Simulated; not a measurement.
Space group P4/nmm, origin choice 1 (No. 129); a = 3.5103 Å, b = 3.5103 Å, c = 6.8901 Å, α = 90.00°, β = 90.00°, γ = 90.00°

```
atom  site  symmetry       x       y       z
----  ----  --------  ------  ------  ------
V       2a      -4m2  0.0000  0.0000  0.0000
V       2c       4mm  0.5000  0.0000  0.3574
Ge      2c       4mm  0.0000  0.5000  0.2750
```

### Question
List the spots of the zero-order Laue zone for the beam along [010].

### Answer
one of each Friedel pair, out to 0.73 1/Å (kinematic intensities, thin crystal, no double diffraction; above 0.5 % of the strongest):

```json
[
 {"hkl": "001", "g (1/Å)": "0.145", "d (Å)": "6.890", "I (%)": "4.0"},
 {"hkl": "002", "g (1/Å)": "0.290", "d (Å)": "3.445", "I (%)": "1.4"},
 {"hkl": "101", "g (1/Å)": "0.320", "d (Å)": "3.128", "I (%)": "1.9"},
 {"hkl": "1 0 -1", "g (1/Å)": "0.320", "d (Å)": "3.128", "I (%)": "1.9"},
 {"hkl": "102", "g (1/Å)": "0.407", "d (Å)": "2.459", "I (%)": "8.3"},
 {"hkl": "1 0 -2", "g (1/Å)": "0.407", "d (Å)": "2.459", "I (%)": "8.3"},
 {"hkl": "003", "g (1/Å)": "0.435", "d (Å)": "2.297", "I (%)": "100"},
 {"hkl": "103", "g (1/Å)": "0.520", "d (Å)": "1.922", "I (%)": "24"},
 {"hkl": "1 0 -3", "g (1/Å)": "0.520", "d (Å)": "1.922", "I (%)": "24"},
 {"hkl": "200", "g (1/Å)": "0.570", "d (Å)": "1.755", "I (%)": "97"},
 {"hkl": "004", "g (1/Å)": "0.581", "d (Å)": "1.723", "I (%)": "9.4"},
 {"hkl": "202", "g (1/Å)": "0.639", "d (Å)": "1.564", "I (%)": "0.6"},
 {"hkl": "2 0 -2", "g (1/Å)": "0.639", "d (Å)": "1.564", "I (%)": "0.6"},
 {"hkl": "203", "g (1/Å)": "0.717", "d (Å)": "1.395", "I (%)": "35"},
 {"hkl": "2 0 -3", "g (1/Å)": "0.717", "d (Å)": "1.395", "I (%)": "35"},
 {"hkl": "005", "g (1/Å)": "0.726", "d (Å)": "1.378", "I (%)": "1.2"}
]
```

Relaxed structure: PBE, not spin-polarised, no dispersion term. The cell is a decorated prototype, which may or may not be a known phase. (spglib and pymatgen; tolerance 0.01 Å.)
